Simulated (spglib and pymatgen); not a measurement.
Simulated powder pattern, Cu Kα, λ = 1.54184 Å (kinematic, ideal powder, no thermal factors, no anomalous dispersion; the 14 strongest lines at most, above 1 %, up to 2θ = 90°):

```
2θ (°)  I/Imax (%)
------  ----------
18.57           20
29.62           63
32.33           17
32.69           53
37.54          100
37.64           20
50.78           15
51.02           23
55.99           30
57.88           17
61.12           21
61.49           29
77.20           11
81.08           10
```

**Question.** To which candidate does the pattern belong?
(A) MnCuO2, C2/m (No. 12), a = 5.5752 Å, b = 2.8928 Å, c = 5.8746 Å, α = γ = 90.00°, β = 103.97°
(B) Lu2SeO2, P-3m1 (No. 164), a = b = 3.7161 Å, c = 6.6468 Å, α = β = 90.00°, γ = 120.00°
(C) LuAgO2, R-3m, hexagonal axes (No. 166), a = b = 3.3736 Å, c = 18.5899 Å, α = β = 90.00°, γ = 120.00°
(D) Lu(CuO2)2, I4₁/a, origin choice 1 (No. 88), a = b = 5.5382 Å, c = 9.4576 Å, α = β = γ = 90.00°

**Answer.** D, Lu(CuO2)2, I4₁/a, origin choice 1 (No. 88), a = b = 5.5382 Å, c = 9.4576 Å, α = β = γ = 90.00°

Other candidates: MnCuO2, DFT-relaxed, Materials Project mp-510589; LuAgO2, DFT-relaxed, Materials Project mp-1018025; Lu2SeO2, DFT-relaxed, Materials Project mp-1206825.

Structure: Materials Project mp-754674, relaxed with DFT. (spglib and pymatgen; tolerance 0.01 Å.)
